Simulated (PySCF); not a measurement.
The numbers are results of B3LYP-D3(BJ)/def2-TZVP // BP86-D3(BJ)/def2-SVP (PySCF), not measurements. Isolated molecules, 0 K electronic values unless said otherwise. One relaxed conformer stands for a flexible species; it need not be the lowest. B3LYP has the VWN-RPA correlation part, as in Gaussian. 

Reference species: [Zr(OH)4] (neutral, multiplicity 1).

```
Quantity                                                        Value
------------------------------------------------------------  -------
mean distance from the central atom to its bonded neighbours  1.940 Å
HOMO–LUMO gap                                                 7.88 eV
```

Changed species: [Nb(=O)(OH)3] (M = Nb, oxo; the reference has M = Zr).

Task: What does the change do to the mean distance from the central atom to its bonded neighbours and HOMO–LUMO gap?

Result: the mean distance from the central atom to its bonded neighbours falls by 0.072 Å, to 1.868 Å; the HOMO–LUMO gap falls by 0.07 eV, to 7.81 eV.
